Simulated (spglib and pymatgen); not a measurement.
Space group R-3m, hexagonal axes (No. 166); a = 2.908 Å, b = 2.908 Å, c = 18.382 Å, α = 90.00°, β = 90.00°, γ = 120.00°

```
atom  site  symmetry       x       y       z
----  ----  --------  ------  ------  ------
Fe      3b       -3m  0.0000  0.0000  0.5000
Ag      3a       -3m  0.0000  0.0000  0.0000
O       6c        3m  0.0000  0.0000  0.1143
```

Question: Decompose the zone-centre vibrations into irreducible representations and say which are IR or Raman active.

Answer: Point group -3m, 4 atoms in the primitive cell, 12 modes. Γ = A1g + Eg + 3A2u + 3Eu. Acoustic: A2u + Eu. IR active: 2A2u + 2Eu. Raman active: A1g + Eg. Silent: none. (Labels as in phonopy's character tables, standard setting.)

Coordinates from mp-19225 of the Materials Project (computed, not measured). Analysis: spglib and pymatgen, 0.01 Å.
